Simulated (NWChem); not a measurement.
## Atomisation of CH$_{3}$IOSn

```xyz
7

Sn    -1.0608    -0.7595     0.0000
I      0.6516     1.4537     0.0000
O      0.2728    -2.2720     0.0000
C      1.6804    -2.3114     0.0000
H      2.1517    -1.3008     0.0000
H      2.0460    -2.8622     0.8969
H      2.0460    -2.8622    -0.8969
```
Charge 0, spin multiplicity 1.

All runs are NWChem calculations. The geometry was optimised at PBE/def2-SVP with def2 effective core potentials on Sn, I, a minimum by its harmonic frequencies. It is one conformer; others weren't searched.

Basis set: def2-TZVP. The atomisation energy is electronic alone: no zero-point, thermal, spin-orbit or counterpoise terms. No value is extrapolated to the basis-set limit. Free atoms are single determinants with multiplicities Sn 3, I 2, O 3, C 3, H 2. Correlated methods freeze the same cores in atoms and molecule, 10 orbitals in all.

Effective core potentials replace the inner electrons of Sn, I; spin-orbit coupling is left out. The structure started from a generated list of species. The stability of the SCF solutions was not checked. Open-shell Hartree-Fock references start from PBE0 orbitals.

Order these methods by the atomisation energy they give, lowest first: BHandHLYP, M06-2X, HF, MP2.

HF (377.5 kcal/mol), BHandHLYP (525.0 kcal/mol), M06-2X (542.9 kcal/mol), MP2 (545.6 kcal/mol)
